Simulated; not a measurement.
Predicting one run from its neighbours: the energy against the vacuum, a (111) slab of Cu (cut from a parent of space group no. 225; 5 atoms in the cell)

```xyz
5
Lattice="2.5603 0.0000 0.0000 1.2802 2.2173 0.0000 0.0000 0.0000 38.3619" Properties=species:S:1:pos:R:3 pbc="T T T"
Cu     0.0000     0.0000    15.0000
Cu     1.2802     0.7391    17.0905
Cu     2.5603     1.4782    19.1810
Cu     0.0000     0.0000    21.2715
Cu     1.2802     0.7391    23.3619
```

Method of the run: PBE (plane waves, PAW).

Base settings: basis.ecutwfc = 30.9 Ry; kpoints.mp_grid.grid = 13 13 1; hamiltonian.xc = pbe; hamiltonian.pseudopotentials = {kind: paw} (the program's default PAW files); scf.occupations.method = gaussian; scf.occupations.width = 0.0073 Ry.

The last step of the ladder, which sets the zero, is vacuum between outermost atoms (Å) = 30.0.

The starting cell has typed, rounded lattice constants, without a prior relaxation at this level. The slab is cut from that crystal, and its faces are unrelaxed. Its lattice was rescaled by up to half a per cent. Spin polarisation is off.

The differences are negative here: closer images bind.

An empirical form: the interaction of two facing surfaces decays exponentially with the gap, by the tails of the wave functions or, on ionic faces, by the in-plane pattern of charges: ln|ΔF| = a + b·d. One k-point is taken across the vacuum.

| vacuum (Å) | size of F less the last step's (meV/atom) | ln of it |
|---|---|---|
| 4.0 | 16.61 | 2.810 |
| 5.0 | ? | ? |
| 6.0 | 1.54 | 0.432 |
| 7.0 | 0.58 | -0.545 |
| 8.0 | 0.21 | -1.561 |

Fit the line to the 4 rows given and predict the withheld one.

Means: x̄ = 6.2500, ȳ = 0.28400. Σ(x − x̄)(y − ȳ) = -9.571 and Σ(x − x̄)² = 8.750, so b = -1.094 and a = ȳ − b·x̄ = 7.1215; the decay length is 0.91 Å. The largest residual of the fitted rows is 0.13. At x = 5.0 the line gives 1.651, that is 5.21 meV/atom. The run gave 4.78 meV/atom, a miss of 0.43 meV/atom (9 %). The table is a window of a longer ladder. The rows were chosen because the form fits them, the withheld one included, so this shows the method and is no test of the form.

Left out of this page: 7 runs of the series outside the window shown, repeating another row's setting, or not comparable.

Keys are those of the program.
